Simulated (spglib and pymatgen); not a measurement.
# P$_{2}$O$_{5}$: a form to analyse

A powder of P$_{2}$O$_{5}$ is trigonal.

Simulated powder pattern, Cu Kα, λ = 1.54184 Å (kinematic, ideal powder, no thermal factors, no anomalous dispersion; the 18 strongest lines at most, above 1 %, up to 2θ = 90°):

| 2θ (°) | I/Imax (%) |
|---|---|
| 16.57 | 100 |
| 17.34 | 75 |
| 24.08 | 4.9 |
| 26.47 | 13 |
| 27.46 | 23 |
| 28.44 | 16 |
| 29.83 | 33 |
| 35.10 | 4.8 |
| 37.22 | 10 |
| 39.05 | 6.9 |
| 40.31 | 13 |
| 40.65 | 8.8 |
| 46.71 | 16 |
| 62.98 | 8.1 |
| 73.15 | 4.1 |
| 73.51 | 5.6 |
| 77.47 | 4.1 |
| 82.18 | 4.0 |

Q: What lattice and cell parameters give these lines?

A: Centring R, a = 10.2256 Å, b = 10.2256 Å, c = 13.4243 Å, α = 90.00°, β = 90.00°, γ = 120.00°. Lines: 16.57° (0 1 -1 2), 17.34° (1 1 -2 0), 24.08° (2 0 -2 2), 26.47° (1 1 -2 3), 27.46° (2 1 -3 1), 28.44° (1 0 -1 4), 29.83° (1 2 -3 2), 35.10° (2 2 -4 0), 37.22° (1 3 -4 1), 39.05° (3 1 -4 2), 40.31° (0006), 40.65° (2 2 -4 3), 46.71° (2 3 -5 2), 62.98° (6 0 -6 0), 73.15° (2 3 -5 8), 73.51° (2 2 -4 9), 77.47° (0 6 -6 6)+(6 0 -6 6), 82.18° (7 1 -8 0). The structure behind the pattern has space group R3c, hexagonal axes (No. 161); the lines alone need not fix it.

The structure is the DFT-relaxed one (GGA, GGA+U or r2SCAN) of Materials Project entry mp-562613. Analysis: spglib and pymatgen, 0.01 Å.
